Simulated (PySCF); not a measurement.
2,3-dichlorobuta-1,3-diene (C4H4Cl2), SMILES C=C(Cl)C(=C)Cl. Atoms are numbered in the order given.

```xyz
10

C      1.8187     0.4410     0.0000
C      0.4843     0.5564     0.0000
Cl    -0.2295     2.1635     0.0000
C     -0.4843    -0.5564     0.0000
C     -1.8187    -0.4410     0.0000
Cl     0.2295    -2.1635     0.0000
H      2.4550     1.3263     0.0000
H      2.2815    -0.5454     0.0000
H     -2.2815     0.5454     0.0000
H     -2.4550    -1.3263     0.0000
```

The structure is a stationary point at B3LYP-D3(BJ)/def2-SVP. The values are those of a single conformer.

All values below come from B3LYP/pcSseg-1 run with PySCF.

GIAO shieldings, no solvent; atoms listed in one row are averaged. δ = σ(ref) − σ: ¹³C against TMS (σ = 181.3 ppm); ³⁵Cl against HCl (σ = 933.3 ppm); ¹H against TMS (σ = 31.68 ppm), references at their B3LYP-D3(BJ)/def2-TZVP geometries, non-relativistic (without spin–orbit terms, shifts of atoms bonded to Cl or Br come out too high).

```csv
nucleus,atoms,count,δ (ppm)
¹³C,"C2, C4",2,153.1
¹³C,"C1, C5",2,127.4
³⁵Cl,"Cl3, Cl6",2,250.2
¹H,"H8, H9",2,6.47
¹H,"H7, H10",2,5.99
```
